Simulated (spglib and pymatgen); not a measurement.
```
CELL_PARAMETERS angstrom
      5.75847     0.00000     0.00000
      0.00000     8.44698     0.00000
     -0.66976     0.00000     7.98905
ATOMIC_POSITIONS crystal
  Tl 0.04151 0.75642 0.09317
  Tl 0.95849 0.24358 0.90683
  Tl 0.95849 0.25642 0.40683
  Tl 0.04151 0.74358 0.59317
  H  0.55954 0.64583 0.30663
  H  0.44046 0.35417 0.69337
  H  0.44046 0.14583 0.19337
  H  0.55954 0.85417 0.80663
  P  0.47878 0.45064 0.12540
  P  0.52122 0.54936 0.87460
  P  0.52122 0.95064 0.37460
  P  0.47878 0.04936 0.62540
  O  0.22431 0.46713 0.16166
  O  0.77569 0.53287 0.83834
  O  0.77569 0.96713 0.33834
  O  0.22431 0.03287 0.66166
  O  0.58183 0.28317 0.12793
  O  0.41817 0.71683 0.87207
  O  0.41817 0.78317 0.37207
  O  0.58183 0.21683 0.62793
  O  0.64674 0.55517 0.25164
  O  0.35326 0.44483 0.74836
  O  0.35326 0.05517 0.24836
  O  0.64674 0.94483 0.75164
```

Question: Give the reciprocal lattice vectors (with 2π) and the volume of the Brillouin zone.

Answer: rows in 1/Å:
```
1.0911  0.0000  0.0915
0.0000  0.7438  0.0000
0.0000  0.0000  0.7865
```

Zone volume 0.6383 Å⁻³.

Question: How many irreducible k-points remain of a Γ-centred 4×3×3 mesh, with time reversal?

Answer: 14 of 36.

Coordinates from mp-1190230 of the Materials Project (computed, not measured). (spglib and pymatgen; tolerance 0.01 Å.)
